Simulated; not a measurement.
Consider the strain energy of MgO, cell A over cell B. The value is E(A) − E(B), in meV per atom.

A: MgO (wurtzite, P6₃mc), 4 atoms in the cell, strained: lattice held at the given values; this is a cell whose start was taken from, or built on, an entry of a structure database, and that this text hasn't matched to a measured one, k-point mesh 10×10×6 on the run's own vectors.
```
MgO
1.0
    3.44010     0.00000     0.00000
   -1.72005     2.97922     0.00000
    0.00000     0.00000     4.88322
Mg O
2 2
Cartesian
  0.00000   1.98614  -0.03228
  1.72005   0.99307   2.40933
  0.00000   1.98614   2.00803
  1.72005   0.99307   4.44964
```

B: MgO (wurtzite, P6₃mc), 4 atoms in the cell, strained: lattice held at the given values; this is a cell whose start was taken from, or built on, an entry of a structure database, and that this text hasn't matched to a measured one, k-point mesh 10×10×6 on the run's own vectors.
```
MgO
1.0
    3.30779     0.00000     0.00000
   -1.65389     2.86463     0.00000
    0.00000     0.00000     4.98288
Mg O
2 2
Direct
  0.33333   0.66667   0.00216
  0.66667   0.33333   0.50216
  0.33333   0.66667   0.40244
  0.66667   0.33333   0.90244
```

Computed with an electronic-structure code (plane waves, PAW), its PAW set soft_1, cutoff 420 eV, 500 eV for r2SCAN. The structures are at rest with PBE, within the held lattices; other levels are single points on them. HSE06 runs on coarser k-point meshes, mended by the PBE difference between the two meshes. Neutral cells; Fermi-Dirac smearing of at most 0.05 eV in the solids, energies taken to zero width. The lattices are those relaxed with PBE or held as stated, so at other levels the solids can be strained, which adds to the spread. A dispersion term (D3(BJ), or D4 for r2SCAN) was computed beside these levels and is taken off wherever the name lacks it. Space groups of crystals are read within 0.01 Å. No zero-point or thermal terms.

Task: What is the computed value (r2SCAN)?

Result: 26 meV/atom for A less B, so MgO (wurtzite, P6₃mc) (B) lies lower.

Task: How does the value move with the functional?

Result: 
```
Functional  value (meV/atom)  less r2SCAN
----------  ----------------  -----------
PBE                        9          -17
HSE06                     29            3
```

The levels shown span 20 meV/atom, from PBE (9) to HSE06 (29).

The program is a first-principles code.
